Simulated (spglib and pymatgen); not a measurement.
## ZnFe: one structure

```
CELL_PARAMETERS angstrom
      2.54160     0.00000     0.00000
      0.00000     2.54160     0.00000
      0.00000     0.00000     3.87015
ATOMIC_POSITIONS crystal
  Zn 0.50000 0.50000 0.50000
  Fe 0.00000 0.00000 0.00000
```

### Question
Compute the reciprocal basis b1, b2, b3 (a_i·b_j = 2π δ_ij).

### Answer
rows in 1/Å:
```
2.4721  0.0000  0.0000
0.0000  2.4721  0.0000
0.0000  0.0000  1.6235
```

Zone volume 9.922 Å⁻³.

### Question
How many irreducible k-points remain of a Γ-centred 18×18×12 mesh, with time reversal?

### Answer
385 of 3888.

Coordinates from mp-1215473 of the Materials Project (computed, not measured). Analysis: spglib and pymatgen, 0.01 Å.
